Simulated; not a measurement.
# RbGdSe2: Hubbard U from linear response, part 2 of 2

Aim: a Hubbard U for Gd in RbGdSe2 from linear response, and how it converges.

functionals named at each step; plane waves, U on orthogonalised atomic orbitals unless named otherwise, collinear spin, no spin–orbit coupling.

So far, computed U (eV): step 5 (PBE, one cell) 4.34.

### 6. PBE, q-mesh 2×2×1

Level of this step: PBE with U on Gd f by linear response, ortho-atomic projectors.

A mesh of wavevectors stands for a supercell in which the shifted site is farther from its images.

File input.yaml:

```yaml
crystal:
  lattice:
    - [2.12365, 1.226089899, 7.896333333]
    - [-2.12365, 1.226089899, 7.896333333]
    - [0.0, -4.904359596, 15.792666666]
  atoms:
    - { symbol: Rb, position: [0.0, 0.0, 0.0] }
    - { symbol: Rb, position: [0.0, 0.0, 0.5] }
    - { symbol: Gd, position: [0.5, 0.5, 0.25], spin: 7.7 }
    - { symbol: Gd, position: [0.5, 0.5, 0.75], spin: -7.7 }
    - { symbol: Se, position: [0.23314, 0.23314, 0.11657] }
    - { symbol: Se, position: [0.23314, 0.23314, 0.61657] }
    - { symbol: Se, position: [0.76686, 0.76686, 0.38343] }
    - { symbol: Se, position: [0.76686, 0.76686, 0.88343] }
magnetization:
  spin_polarized: true
kpoints:
  mp_grid: { grid: [6, 6, 3] }
hamiltonian:
  xc: pbe
  hubbard:
    sites: [{ species: Gd, l: f, u_eff: linear-response }]
    projectors: ortho-atomic
    lr: { qmesh: [2, 2, 1] }
scf:
  occupations: { method: fermi_dirac, width: 0.05 }
output:
  eigenvalues: true
```

Started as:

```console
dft run input.yaml --threads 4 --pin off --max-ram 8192MiB --backend cpu --events-out ev --progress --plain --runs-dir out
```

Numbers of over 12 decimals in the logs are rounded to 6 here.

The program printed:

```text
[...]
LR-U cycle 1: input U_eff = [0.000, 0.000] eV
Crystal: 8 atoms, lattice volume = 246.724 Å³
Basis set: ecut = 420 eV, 4811 PW (Γ), FFT grids on a1−a2, a2, −a1−a2+a3
Bands: 81, of which v1, the nominal top of the filled ones, is band 59 counted from 1 (58 counted from 0)
Symmetry: 4 space group operations
[...]
k-points: 34 of 108
[...]
Starting moments: Σ|m| = 15.4 μB on 2 of 8 sites
[...]
SCF iter   1: F=—  HF=-47105.295257 eV  |F-HF|=—  |Δ(HF+E_count)|=         —  Δρ=3.18e-1 (↑3.18e-1 ↓3.18e-1)  dr2=9.52e2  dr2_m=5.96e1  M=0.000 μB ∫|m|=2.395 μB  β_m=0.30  ethr=1.00e-1  ⟨swp⟩=7.9  Hψ=7475  notcnv=0
[...]
SCF iter  30: F=-47089.446101 eV  HF=-47089.446101 eV  |F-HF|=1.46e-11  |Δ(HF+E_count)|=  2.91e-11  Δρ=1.16e-8 (↑1.16e-8 ↓1.16e-8)  dr2=2.46e-12  dr2_m=3.86e-14  M=0.000 μB ∫|m|=14.065 μB  ethr=1.20e-12 (applied; sched 1.00e-12)  ⟨swp⟩=2.0  Hψ=4760  notcnv=0
SCF 1 converged in 30 iterations: F = -47089.446101 eV  dr2 = 2.46e-12
[...]
LR-U reference ψ shed before the perturbed-orbit SCFs — 0.40 GiB of wavefunction and exchange-operator storage released
NSCF: frozen V_eff on 34 k-points
[...]
DFPT response loops at q = (0, -0.5, 0) (fractional): preconditioner auto → Resta (q_TF=auto, 2.413 Å⁻¹)  ε∞=6.3 (no band partly filled); β = 1.00, the filter's whole step (`scf.mixing.beta` (0.30) is not read by the response loops at its default; to damp them type it under 1.00, their step now; it binds the ground state too); Broyden in place of MSR1
[...]
LR-U cycle 1: largest |computed − input| of the U and V asked for = 4.4058 eV
LR-U result after 1 cycle(s), on the 2×2×1 q mesh at shift [0, 0, 0]:
[...]
q = [0.0000, 0.0000, 0.0000], weight 0.2500: sites [2] shifted on 34 pairs of k-points with 81 bands, 6 passes, the loops' stops and last bands leave some 2.6e-5 eV⁻¹ in χ
[...]
SCF 2 converged in 14 iterations: F = -47089.011249 eV  dr2 = 3.86e-8
SCF converged after 14 iterations
Magnetization: 0.0000 μB (59.0000 up, 59.0000 down)
Absolute magnetization: 14.3316 μB (∫|ρ↑−ρ↓|, with the PAW one-centre terms)
[...]
Per-site moments (μB) at R_I (Å): [(2.614172415034544e-16, 1.407743), (-2.606080282885883e-16, 1.407743), (7.001904, 1.202126), (-7.001904, 1.202126), (-0.012350, 1.202126), (0.012350, 1.202126), (-0.012350, 1.202126), (0.012350, 1.202126)]
Free energy (F): -47089.011249 eV
[...]
Internal energy: -47089.011249 eV  (E = F + TS)
E sigma→0 (E₀):  -47089.011249 eV
Fermi energy:    8.196228 eV
[...]
--- Band table (eV; the first three rows and the last of 68) ---
  k-point 0 ↑: bands = [... 55 lower, 6.4731, 6.9473, 7.2416, 7.2436, 9.4798, 10.1724, 10.2519, 10.3286, ... 18 higher]
  k-point 1 ↑: bands = [... 55 lower, 6.5633, 6.5919, 6.9549, 6.9604, 9.5418, 10.1875, 10.2764, 10.2959, ... 18 higher]
  k-point 2 ↑: bands = [... 55 lower, 6.2376, 6.3944, 6.9469, 6.9569, 9.9909, 10.0001, 10.2449, 10.3503, ... 18 higher]
  k-point 33 ↓: bands = [... 55 lower, 6.6156, 6.6331, 6.7075, 6.8971, 9.3122, 10.0197, 10.2694, 10.2758, ... 18 higher]
Occupation matrices written to <dir>
```

It took 5.4 min on 4 threads of Arm Neoverse V2, shared host; peak memory 4.2 GiB.

Bare and screened response, and U:

| site | electrons | χ₀ (1/eV) | χ (1/eV) | U (eV) |
| --- | --- | --- | --- | --- |
| Gd3 | 7.146 | -0.1244 | -0.08034 | 4.41 |
| Gd4 | 7.146 | -0.1244 | -0.08034 | 4.41 |

For Gd3 the on-site elements alone give 1/χ₀ − 1/χ = 4.41 eV, the inverses of the full matrices 4.40 eV, and the program reports 4.41 eV. The state, moments and gap printed next belong to the closing SCF at this U.

Numbers from this step:

```yaml
magnetization: 0 μB
final_state: antiferromagnetic
largest_moment: 7.002 μB
```

U on Gd is 4.41 eV here against 4.34 eV (+2 %) in the run that differs in the way the response is sampled and in its k-mesh (PBE, one cell), at 5.3 times its CPU time.

### 7. PBE, shifted q-mesh 2×2×1

A mesh of wavevectors stands for a supercell in which the shifted site is farther from its images; shifted off q = 0, it leaves out the wavevector at which all images move together.

Edit input.yaml of step 6 so:

```diff
@@ -17,3 +17,3 @@
 kpoints:
-  mp_grid: { grid: [6, 6, 3] }
+  mp_grid: { grid: [8, 8, 4] }
 hamiltonian:
@@ -23,3 +23,3 @@
     projectors: ortho-atomic
-    lr: { qmesh: [2, 2, 1] }
+    lr: { qmesh: [2, 2, 1], qmesh_shift: [0.5, 0.5, 0.5] }
 scf:
```

The program printed:

```text
basis.fft_grid_basis auto: the FFT boxes are laid along the combinations [[1, -1, 0], [0, 1, 0], [-1, -1, 1]] of the cell's own vectors, 4.247, 8.268 and 7.357 Å long. The dense box has 30×60×50 points. Along the cell's own vectors, as sized, it would have 60×60×120, 4.80 times as many. Of the 4 symmetry operations that the crystal satisfies within crystal.symmetry.tolerance (time reversal apart; of a slab, those tha [...]
Engine: dft, aarch64-unknown-linux-gnu
Pseudopotentials: kind: paw
[...]
LR-U reference ψ shed before the perturbed-orbit SCFs — 0.91 GiB of wavefunction and exchange-operator storage released
NSCF: frozen V_eff on 78 k-points
NSCF: frozen V_eff on 288 k-points
DFPT response loops at q = (0.25, 0.25, -0.5) (fractional): preconditioner auto → Resta (q_TF=auto, 2.413 Å⁻¹)  ε∞=6.3 (no band partly filled); β = 1.00, the filter's whole step (`scf.mixing.beta` (0.30) is not read by the response loops at its default; to damp them type it under 1.00, their step now; it binds the ground state too); Broyden in place of MSR1
NSCF: frozen V_eff on 272 k-points
DFPT response loops at q = (0.25, -0.25, -0.5) (fractional): mixed as the last ones told, above
```

Run time: 13 min. Hardware: 4 threads; peak memory 7.5 GiB.

The run was stopped unfinished when the time set aside for it ran out, so what it printed is not taken as a result.

### 8. PBE, one cell, self-consistent

The one-shot value comes from a state without U, which may be far from the corrected one. Cycling feeds each U back until it stands.

Edit input.yaml of step 7 so:

```diff
@@ -17,3 +17,3 @@
 kpoints:
-  mp_grid: { grid: [8, 8, 4] }
+  mp_grid: { grid: [5, 5, 3] }
 hamiltonian:
@@ -21,5 +21,5 @@
   hubbard:
-    sites: [{ species: Gd, l: f, u_eff: linear-response }]
+    sites: [{ species: Gd, l: f, u_eff: self-consistent }]
     projectors: ortho-atomic
-    lr: { qmesh: [2, 2, 1], qmesh_shift: [0.5, 0.5, 0.5] }
+    lr: { max_cycles: 12 }
 scf:
```

The program printed:

```text
[...]
LR-U cycle 1: input U_eff = [0.000, 0.000] eV
Crystal: 8 atoms, lattice volume = 246.724 Å³
Basis set: ecut = 420 eV, 4811 PW (Γ), FFT grids on a1−a2, a2, −a1−a2+a3
Bands: 81, of which v1, the nominal top of the filled ones, is band 59 counted from 1 (58 counted from 0)
Symmetry: 4 space group operations
[...]
k-points: 24 of 75
[...]
k-point 0 ↑: bands = [... 55 lower, 6.4659, 6.9297, 7.2209, 7.2242, 9.4999, 9.7814, 9.8014, 9.8096, ... 18 higher]
  k-point 1 ↑: bands = [... 55 lower, 6.5547, 6.5826, 6.9464, 6.9485, 9.5127, 9.7702, 9.7767, 9.8038, ... 18 higher]
  k-point 2 ↑: bands = [... 55 lower, 6.0058, 6.4118, 6.8459, 6.9144, 9.7210, 9.7561, 9.7629, 9.8038, ... 18 higher]
  k-point 23 ↓: bands = [... 55 lower, 6.1060, 6.5597, 6.6804, 6.8272, 9.6349, 9.7112, 9.7519, 9.8001, ... 18 higher]
Occupation matrices written to <dir>
[key lines of the parts left out:]
SCF converged after 17 iterations
Magnetization: 0.0000 μB (59.0000 up, 59.0000 down)
Free energy (F): -47089.103757 eV
Fermi energy:    8.205613 eV
```

The job ended after 6.1 min (4 threads; peak memory 1.5 GiB).

U by cycle:

```csv
cycle,U put in (eV),largest change (eV)
1,0,4.3
2,4.34,2.0
3,2.33,1.1
4,3.40,0.55
5,2.85,0.29
6,3.14,0.15
7,2.99,0.079
8,3.06,0.041
9,3.02,0.021
10,3.05,0.011
11,3.04,0.0058
```

Site by site:

```
site  electrons  χ₀ (1/eV)  χ (1/eV)  U (eV)
 Gd3      7.066   -0.04186  -0.03713    3.04
 Gd4      7.066   -0.04186  -0.03713    3.04
```

For Gd3 the on-site elements alone give 1/χ₀ − 1/χ = 3.04 eV, the inverses of the full matrices 3.04 eV, and the program reports 3.04 eV. The state, moments and gap printed next belong to the closing SCF at this U.

Numbers from this step:

- magnetization: 0 μB
- final state: antiferromagnetic
- largest moment: 6.983 μB

U on Gd is 3.04 eV here against 4.34 eV (-30 %) in the run that differs in self-consistency alone (PBE, one cell), at 6.0 times its CPU time. Both come from one cell, whose images are shifted too.

### 9. Comparison

3 further runs (PBE, q-mesh 2×2×1, with V, PBE, q-mesh 2×2×1, with ligand U and PBE, q-mesh 2×2×1) did not converge, ran out of time or were refused, and are not shown.

```
                           run  k-mesh  state of the response  U(Gd) (eV)  largest moment at that U (μB)  CPU time
                           PBE   8×8×4                      -           0                           6.91   2.4 min
                 PBE, one cell   5×5×3           chosen order        4.34                           7.00     4 min
             PBE, q-mesh 2×2×1   6×6×3           chosen order        4.41                           7.00    21 min
PBE, one cell, self-consistent   5×5×3           chosen order        3.04                           6.98    24 min
```

### 10. Outcome

```yaml
u_gd_one_shot_value_on_the_finest_mesh: 4.41 eV
u_gd_self_consistent_one_cell: 3.04 eV
range_of_u_gd_over_these_recipes: 3.04 to 4.41 eV
```

Linear response puts U for Gd in RbGdSe2 at 4.4 eV (PBE, q-mesh 2×2×1), and the recipes tried spread from 3.0 to 4.4 eV. The cheapest one-shot value (PBE, one cell) is 4.34 eV and that on the finest mesh (PBE, q-mesh 2×2×1) 4.41 eV, -2 % apart, at 5.3 times the CPU time. Iterating U to self-consistency took 11 cycles and ends at 3.04 eV, against 4.34 eV in one shot on the same sampling. The magnetic states on which the responses were measured: chosen order; 2 starts finished among the 2 run to choose the order.

[Logs and program files are shortened in this print: banners, set-up blocks, solver, clock and traceback lines can be left out without a mark of their own.]

[Logs are printed without paths, hosts, clocks, repeated set-up lines and the standing remarks that a program may print on its own settings, such as how far it seeks lower states.]

[Hosts, paths, dates, database ids (printed as entryN), source tags and the programs' standing remarks are cut or masked in the printed files.]

[Where a cell is said to come from a database of computed structures, the database is the Materials Project.]
